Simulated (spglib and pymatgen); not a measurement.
An unreduced description of a crystal follows.

```
CELL_PARAMETERS angstrom
     11.29896     0.00000     6.74248
      7.11600    -2.90859     0.00000
      2.93304     0.00000    -6.74248
ATOMIC_POSITIONS crystal
  Mo 0.72475 0.19809 0.72752
  Mo 0.06339 0.19809 0.74704
  O  0.99040 0.71379 0.11254
  O  0.50610 0.68239 0.62824
  O  0.14708 0.69207 0.49029
  O  0.64106 0.70411 0.98427
  O  0.80434 0.19809 0.54777
  O  0.28204 0.71379 0.84632
  O  0.19383 0.19809 0.84245
  O  0.59431 0.19809 0.63211
  O  0.79774 0.68239 0.36202
  O  0.98380 0.19809 0.92679
  Pb 0.75760 0.19809 0.21354
  Pb 0.38170 0.19809 0.98032
  Pb 0.03054 0.19809 0.26102
  Pb 0.40644 0.19809 0.49424
```

Question: What is the symmetry of this crystal? Give space group, standard cell and sites.

Answer: Monoclinic, point group 2/m, Pearson symbol mS32; the primitive cell holds 16 atoms. Sites, in one of the equivalent choices of origin:

Space group C2/m (No. 12); a = 14.2320 Å, b = 5.8172 Å, c = 7.3528 Å, α = γ = 90.00°, β = 113.51°

```csv
atom,site,symmetry,x,y,z
Mo,4i,m,0.1693,0.0000,0.6596
Pb,4i,m,0.0124,0.5000,0.2554
Pb,4i,m,0.1365,0.0000,0.1127
O,4g,2,0.0000,0.2530,0.0000
O,4i,m,0.2998,0.0000,0.6946
O,8j,1,0.3542,0.2578,0.2211
O,4i,m,0.0897,0.0000,0.4002
```

Coordinates from mp-21138 of the Materials Project (computed, not measured). Worked out with spglib and pymatgen to 0.01 Å.
